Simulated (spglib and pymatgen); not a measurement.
```
CELL_PARAMETERS angstrom
      0.00000     5.54687     6.39874
      2.90998     0.00000     6.39874
      2.90998     5.54687     0.00000
ATOMIC_POSITIONS crystal
  Ag 0.19934 0.80066 0.19934
  Ag 0.80066 0.19934 0.80066
  Ag 0.05066 0.44934 0.05066
  Ag 0.44934 0.05066 0.44934
  Se 0.50000 0.50000 0.50000
  Se 0.75000 0.75000 0.75000
  O  0.35467 0.49603 0.82451
  O  0.49603 0.35467 0.32479
  O  0.32479 0.82451 0.49603
  O  0.82451 0.32479 0.35467
  O  0.89533 0.75397 0.42549
  O  0.75397 0.89533 0.92521
  O  0.92521 0.42549 0.75397
  O  0.42549 0.92521 0.89533
```

**Question.** Give the reciprocal lattice vectors (with 2π) and the volume of the Brillouin zone.

**Answer.** rows in 1/Å:
```
-1.0796   0.5664   0.4910
 1.0796  -0.5664   0.4910
 1.0796   0.5664  -0.4910
```

Zone volume 1.201 Å⁻³.

**Question.** How many irreducible k-points remain of a Γ-centred 8×8×8 mesh, with time reversal?

**Answer.** 95 of 512.

Coordinates from mp-11641 of the Materials Project (computed, not measured). Worked out with spglib and pymatgen to 0.01 Å.
